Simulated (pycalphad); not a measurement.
CALPHAD calculation (pycalphad, COST 507 light-alloy database (1999)), 1 atm. No gas phase is included, though pure Mg would boil below 1650 K. The database dates from 1999; later assessments differ in places, in temperatures and in the compounds included. Diffusion is slow at the low end, where real alloys seldom reach equilibrium.

Q: How does the equilibrium phase assembly of Mg-1.051Fe (wt.%) change on cooling from 1650 K to 350 K?

A: 
```csv
T (K),phases above,phases below
1518.0,LIQUID,FCC_A1 + LIQUID
1183.4,FCC_A1 + LIQUID,BCC_A2 + LIQUID
922.9,BCC_A2 + LIQUID,BCC_A2 + HCP_A3
```
Changes were sought between steps of 50 K, so a narrower field can be missed.

FCC_A1 is fcc; BCC_A2 is bcc; HCP_A3 is hcp.
